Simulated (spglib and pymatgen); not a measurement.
Simulated powder pattern, Cu Kα, λ = 1.54184 Å (kinematic, ideal powder, no thermal factors, no anomalous dispersion; the 14 strongest lines at most, above 1 %, up to 2θ = 90°):

| 2θ (°) | I/Imax (%) |
|---|---|
| 24.69 | 23 |
| 27.66 | 100 |
| 30.36 | 22 |
| 32.86 | 68 |
| 39.52 | 12 |
| 41.53 | 12 |
| 45.35 | 13 |
| 52.31 | 48 |
| 53.95 | 19 |
| 55.55 | 29 |
| 61.69 | 21 |
| 78.47 | 18 |
| 79.80 | 15 |
| 81.13 | 13 |

### Question
Which structure gives this pattern?
A) ZnSeO4, Cmcm (No. 63), a = 5.4880 Å, b = 8.1505 Å, c = 6.5119 Å, α = β = γ = 90.00°
B) Zn(Bi3O5)4, I23 (No. 197), a = b = c = 10.1979 Å, α = β = γ = 90.00°
C) MgZn3O4, Cm (No. 8), a = 11.7957 Å, b = 3.2544 Å, c = 5.6155 Å, α = γ = 90.00°, β = 118.40°
D) Ti3(BiO3)4, Aea2 (No. 41), a = 33.5080 Å, b = 5.5156 Å, c = 5.4283 Å, α = β = γ = 90.00°

### Answer
B, Zn(Bi3O5)4, I23 (No. 197), a = b = c = 10.1979 Å, α = β = γ = 90.00°

Other candidates: Ti3(BiO3)4, DFT-relaxed, Materials Project mp-622198; MgZn3O4, DFT-relaxed, Materials Project mp-1221958; ZnSeO4, DFT-relaxed, Materials Project mp-754358.

Structure: Materials Project mp-28402, relaxed with DFT. By spglib and pymatgen, symprec 0.01 Å.
